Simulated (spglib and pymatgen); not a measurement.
The cell below is in an arbitrary setting: basis, origin, orientation and order of atoms are not standard.

```yaml
crystal:
  lattice:
    - [0.00000, -5.92116, 3.22659]
    - [5.92116, -5.92116, 0.00000]
    - [0.00000, 5.92116, 0.00000]
  atoms:
    - { symbol: B, position: [0.31491, 0.17281, 0.06667] }
    - { symbol: B, position: [0.31491, 0.39449, 0.06667] }
    - { symbol: B, position: [0.31491, 0.89449, 0.28835] }
    - { symbol: B, position: [0.31491, 0.67281, 0.84499] }
    - { symbol: Cr, position: [0.31491, 0.28365, 0.56667] }
    - { symbol: Cr, position: [0.31491, 0.78365, 0.56667] }
    - { symbol: Ta, position: [0.81491, 0.96451, 0.56667] }
    - { symbol: Ta, position: [0.81491, 0.46451, 0.92839] }
    - { symbol: Ta, position: [0.81491, 0.10279, 0.20495] }
    - { symbol: Ta, position: [0.81491, 0.60279, 0.56667] }
```

Question: Find the space group, the conventional cell and the occupied Wyckoff positions.

Answer: Tetragonal, point group 4/mmm, Pearson symbol tP10; the primitive cell holds 10 atoms. Sites, in one of the equivalent choices of origin:

Space group P4/mbm (No. 127); a = 5.921 Å, b = 5.921 Å, c = 3.227 Å, α = 90.00°, β = 90.00°, γ = 90.00°

```csv
atom,site,symmetry,x,y,z
Ta,4h,m.2m,0.1809,0.3191,0.5000
Cr,2a,4/m..,0.0000,0.0000,0.0000
B,4g,m.2m,0.3892,0.1108,0.0000
```

Coordinates from mp-1080757 of the Materials Project (computed, not measured). By spglib and pymatgen, symprec 0.01 Å.
